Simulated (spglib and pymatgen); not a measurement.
Space group Fm-3m (No. 225); a = b = c = 8.5216 Å, α = β = γ = 90.00°

```tsv
atom	site	symmetry	x	y	z
Rb	8c	-43m	0.2500	0.2500	0.2500
H	24e	4m.m	0.0000	0.0000	0.1927
Pt	4a	m-3m	0.0000	0.0000	0.0000
```

Q: Decompose the zone-centre vibrations into irreducible representations and say which are IR or Raman active.

A: Point group m-3m, 9 atoms in the primitive cell, 27 modes. Γ = A1g + Eg + T1g + 2T2g + 4T1u + T2u. Acoustic: T1u. IR active: 3T1u. Raman active: A1g + Eg + 2T2g. Silent: T1g + T2u. (Labels as in phonopy's character tables, standard setting.)

Q: State what symmetry allows for the dielectric, piezoelectric and elastic tensors.

A: 
```
Item                                                                                    Value
------------------------  -------------------------------------------------------------------
Point group                                                                              m-3m
Centre of inversion                                                                       yes
Chiral (Sohncke) group                                                                     no
Spontaneous polarisation                                                            forbidden
Dielectric tensor                                       1 independent; non-zero ε11, ε22, ε33
Piezoelectric tensor                                                                 all zero
Elastic tensor            3 independent; non-zero C11, C12, C13, C22, C23, C33, C44, C55, C66
```

(Cartesian frame: a along x, b in the xy plane; Voigt indices.)

The structure is the DFT-relaxed one (GGA, GGA+U or r2SCAN) of Materials Project entry mp-643101. (spglib and pymatgen; tolerance 0.01 Å.)
